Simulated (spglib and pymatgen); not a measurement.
```yaml
crystal:
  lattice:
    - [-2.14923, 2.14923, 5.30518]
    - [2.14923, -2.14923, 5.30518]
    - [2.14923, 2.14923, -5.30518]
  atoms:
    - { symbol: Eu, position: [0.00000, 0.00000, 0.00000] }
    - { symbol: Zn, position: [0.25000, 0.75000, 0.50000] }
    - { symbol: Zn, position: [0.75000, 0.25000, 0.50000] }
    - { symbol: Ge, position: [0.61866, 0.61866, 0.00000] }
    - { symbol: Ge, position: [0.38134, 0.38134, 0.00000] }
```

Task: Write the same structure as an XYZ file.

Result: 
```xyz
5
Lattice="-2.1492 2.1492 5.3052 2.1492 -2.1492 5.3052 2.1492 2.1492 -5.3052" Properties=species:S:1:pos:R:3 pbc="T T T"
Eu     0.0000     0.0000     0.0000
Zn     2.1492     0.0000     2.6526
Zn     0.0000     2.1492     2.6526
Ge     0.0000     0.0000     6.5642
Ge     0.0000     0.0000     4.0462
```

The structure is the DFT-relaxed one (GGA, GGA+U or r2SCAN) of Materials Project entry mp-20771. (spglib and pymatgen; tolerance 0.01 Å.)
